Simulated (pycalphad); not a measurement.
Source of the numbers: pycalphad with the COST 507 light-alloy database (1999); pressure 1 atm. These are 1990s assessments: newer ones move some temperatures and phases. Phase fractions are per mole of atoms. Diffusion is slow at the low end, where real alloys seldom reach equilibrium.

Give the equilibrium state of Nb-3.239Ti (wt.%) at 525 K.

bcc, fraction 0.951, with 0.68 Ti wt.%; hcp, fraction 0.049, with 99.63 Ti wt.%.
